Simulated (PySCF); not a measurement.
SMILES CCCB(OC)OC (C5H13BO2), GFN2-xTB optimised geometry.

```
21

B     -0.80    -0.35     0.00
O     -1.59     0.76     0.00
C     -1.10     2.08    -0.04
H     -0.57     2.27    -0.97
H     -1.96     2.74     0.03
H     -0.43     2.27     0.80
O     -1.42    -1.56     0.02
C     -2.82    -1.68     0.06
H     -3.28    -1.13    -0.77
H     -3.06    -2.74    -0.03
H     -3.22    -1.29     1.00
C      0.80    -0.35     0.00
C      1.38    -0.30     1.42
C      2.90    -0.31     1.42
H      1.20     0.49    -0.56
H      1.17    -1.26    -0.48
H      1.02     0.59     1.93
H      1.01    -1.17     1.98
H      3.28    -1.20     0.93
H      3.29    -0.28     2.44
H      3.28     0.56     0.88
```

Density from PBE0/def2-SVP in PySCF at that geometry.

Minimum of the electron density along straight lines between bonded atoms, close to the bond critical point (lines longer than 1.1 times the sum of covalent radii, or with two minima, are not listed):

| bond | length / Å | ρ at the minimum / e bohr⁻³ | ∇²ρ there / e bohr⁻⁵ | position (fraction from the first atom) |
|---|---|---|---|---|
| B1–O2 | 1.363 | 0.198 | 1.14 | 0.33 |
| O2–C3 | 1.404 | 0.256 | -0.35 | 0.66 |
| C3–H4 | 1.094 | 0.281 | -1.06 | 0.63 |
| C3–H5 | 1.091 | 0.283 | -1.09 | 0.64 |
| C3–H6 | 1.093 | 0.281 | -1.06 | 0.63 |
| B1–O7 | 1.352 | 0.205 | 1.16 | 0.33 |
| O7–C8 | 1.411 | 0.253 | -0.36 | 0.66 |
| C8–H9 | 1.092 | 0.282 | -1.07 | 0.64 |
| C8–H10 | 1.090 | 0.283 | -1.09 | 0.63 |
| C8–H11 | 1.092 | 0.281 | -1.07 | 0.63 |
| B1–C12 | 1.604 | 0.177 | -0.23 | 0.33 |
| C12–C13 | 1.535 | 0.235 | -0.51 | 0.50 |
| C13–C14 | 1.524 | 0.244 | -0.56 | 0.50 |
| C12–H15 | 1.092 | 0.270 | -0.94 | 0.61 |
| C12–H16 | 1.090 | 0.273 | -0.97 | 0.62 |
| C13–H17 | 1.093 | 0.275 | -0.98 | 0.62 |
| C13–H18 | 1.091 | 0.277 | -1.01 | 0.62 |
| C14–H19 | 1.088 | 0.276 | -1.01 | 0.62 |
| C14–H20 | 1.088 | 0.276 | -1.00 | 0.62 |
| C14–H21 | 1.088 | 0.276 | -1.00 | 0.62 |
